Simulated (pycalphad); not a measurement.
All values are pycalphad results on the COST 507 light-alloy database (1999) (1 atm), not direct measurements. The database dates from 1999; later assessments differ in places, in temperatures and in the compounds included. Kinetics are ignored, which matters at the lower temperatures.

Al-26.23W (wt.%): equilibrium cooling sequence

```
T (K)       phases above    phases below
--------  --------------  --------------
1524.0            LIQUID   AL4W + LIQUID
1150 ± 1   AL4W + LIQUID   AL5W + LIQUID
969.5      AL5W + LIQUID  AL12W + LIQUID
933.5     AL12W + LIQUID  AL12W + FCC_A1
```

Changes were sought between steps of 25 K, so a narrower field can be missed.

Database names, with the compositions (at.%) that they take in these runs: AL4W: Al 80 W 20; AL5W: Al 83 W 17; AL12W: Al 92 W 8. FCC_A1 is fcc.
